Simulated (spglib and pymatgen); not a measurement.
SbPt in P6₃/mmc

Space group P6₃/mmc (No. 194); a = b = 4.177 Å, c = 5.539 Å, α = β = 90.00°, γ = 120.00°

```tsv
atom	site	symmetry	x	y	z
Sb	2c	-6m2	0.3333	0.6667	0.2500
Pt	2a	-3m.	0.0000	0.0000	0.0000
```

Q: Decompose the zone-centre vibrations into irreducible representations and say which are IR or Raman active.

A: Point group 6/mmm, 4 atoms in the primitive cell, 12 modes. Γ = B1g + E2g + 2A2u + B2u + 2E1u + E2u. Acoustic: A2u + E1u. IR active: A2u + E1u. Raman active: E2g. Silent: B1g + B2u + E2u. (Labels as in phonopy's character tables, standard setting.)

The structure is the DFT-relaxed one (GGA, GGA+U or r2SCAN) of Materials Project entry mp-2845. Analysis: spglib and pymatgen, 0.01 Å.
